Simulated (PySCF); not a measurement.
Gas-phase reaction: InCl3 = InCl + 2 Cl

Computed with PySCF (xtb for GFN2) and rigid-rotor harmonic-oscillator thermochemistry at 1 bar. † marks an energy on the PBE0/def2-TZVP geometry and frequencies; other levels use their own. MP2 and CCSD(T) freeze the core. Open shells (unrestricted): Cl (multiplicity 2); the rest are closed-shell singlets. GFN2 has no spin-polarisation term. Spin-orbit splitting is ignored; it lowers the true energy and changes the entropy of Cl. In: scalar-relativistic def2 core potential, no spin-orbit coupling. MP2 isn't extrapolated to the basis-set limit. CCSD(T) isn't extrapolated to the basis-set limit.

| level | ΔH°(298 K), kJ |
|---|---|
| CCSD(T)/def2-SVP† | ? |
| CCSD(T)/def2-TZVPP† | 523 |
| GFN2-xTB | 493 |
| HF/def2-TZVP† | 401 |
| M06-2X/def2-TZVP† | 559 |
| MP2/def2-SVP† | 540 |
| MP2/def2-TZVPP† | ? |
| PBE/def2-SVP | 534 |
| PBE0/def2-SVP† | 529 |
| ωB97M-V/def2-TZVP† | ? |
| ωB97X-V/def2-TZVP† | ? |

Some entries are withheld; supply them.


- CCSD(T)/def2-SVP†, ΔH°(298 K), kJ: 501
- MP2/def2-TZVPP†, ΔH°(298 K), kJ: 553
- ωB97M-V/def2-TZVP†, ΔH°(298 K), kJ: 553
- ωB97X-V/def2-TZVP†, ΔH°(298 K), kJ: 555
